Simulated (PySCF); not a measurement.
Gas-phase reaction: ZrCl₄ + 4 Br₂ ⇌ ZrBr₄ + 4 BrCl

Computed with PySCF and rigid-rotor harmonic-oscillator thermochemistry at 1 bar. † marks an energy on the PBE0/def2-TZVP geometry and frequencies. MP2 freezes the core. All species are closed-shell singlets. Zr: scalar-relativistic def2 core potential, no spin-orbit coupling. Br: all electrons, no relativistic terms. MP2 isn't extrapolated to the basis-set limit; its ΔH°(298 K) is 171.6 kJ in def2-SVP and 133.5 kJ in def2-TZVPP. The harmonic model lacks anharmonicity and excited electronic states, which grow with temperature; levels with a mode under 35 cm⁻¹ are left out. Soft modes under 120 cm⁻¹ make the harmonic entropy rough for ZrCl₄, ZrBr₄.

ΔH° and ΔS° at 298 K: HF/def2-TZVP† 169 kJ, 24 J/K; M06-2X/def2-TZVP† 148 kJ, 24 J/K; MP2/def2-SVP† 172 kJ, 24 J/K; PBE/def2-TZVP† 155 kJ, 24 J/K.

**Question.** With the heat capacities included, give log10 K (1 bar) at 600, 1200, 1400, 1800, 2000 K from HF/def2-TZVP†, M06-2X/def2-TZVP†, MP2/def2-SVP†, PBE/def2-TZVP†.

**Answer.** 
| T (K) | HF/def2-TZVP† | M06-2X/def2-TZVP† | MP2/def2-SVP† | PBE/def2-TZVP† |
|---|---|---|---|---|
| 600 | -13.4 | -11.6 | -13.7 | -12.2 |
| 1200 | -6.1 | -5.2 | -6.2 | -5.5 |
| 1400 | -5.0 | -4.3 | -5.1 | -4.5 |
| 1800 | -3.6 | -3.0 | -3.7 | -3.2 |
| 2000 | -3.1 | -2.6 | -3.2 | -2.8 |
